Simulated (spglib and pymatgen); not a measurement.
```
MgZn5
1.0
    9.53697    -2.52114     0.00000
    9.53697     2.52114     0.00000
   -3.43823     0.00000     8.15747
Mg Zn
4 20
Direct
  0.71910   0.71910   0.37360
  0.28090   0.28090   0.62640
  0.53350   0.53350   0.20210
  0.46650   0.46650   0.79790
  0.50000   0.50000   0.50000
  0.96470   0.96470   0.29540
  0.03530   0.03530   0.70460
  0.78920   0.78920   0.12550
  0.21080   0.21080   0.87450
  0.87690   0.87690   0.71190
  0.12310   0.12310   0.28810
  0.87700   0.38380   0.03820
  0.12300   0.61620   0.96180
  0.61620   0.12300   0.96180
  0.38380   0.87700   0.03820
  0.88090   0.37510   0.54030
  0.11910   0.62490   0.45970
  0.62490   0.11910   0.45970
  0.37510   0.88090   0.54030
  0.25320   0.25320   0.23550
  0.74680   0.74680   0.76450
  0.00000   0.00000   0.00000
  0.61200   0.61200   0.77900
  0.38800   0.38800   0.22100
```

Task: Determine the space group and list the independent atoms.

Result: Monoclinic, point group 2/m, Pearson symbol mS48; the primitive cell holds 24 atoms. Sites, in one of the equivalent choices of origin:

Space group C2/m (No. 12); a = 19.074 Å, b = 5.042 Å, c = 8.852 Å, α = γ = 90.00°, β = 112.85°

```
atom  site  symmetry       x       y       z
----  ----  --------  ------  ------  ------
Mg      4i         m  0.2809  0.0000  0.6264
Mg      4i         m  0.0335  0.5000  0.2021
Zn      2d       2/m  0.0000  0.5000  0.5000
Zn      4i         m  0.0353  0.0000  0.7046
Zn      4i         m  0.2892  0.5000  0.1255
Zn      4i         m  0.1231  0.0000  0.2881
Zn      8j         1  0.1304  0.2534  0.0382
Zn      8j         1  0.1280  0.2471  0.5403
Zn      4i         m  0.2532  0.0000  0.2355
Zn      2a       2/m  0.0000  0.0000  0.0000
Zn      4i         m  0.3880  0.0000  0.2210
```

Coordinates from mp-580931 of the Materials Project (computed, not measured). Worked out with spglib and pymatgen to 0.01 Å.
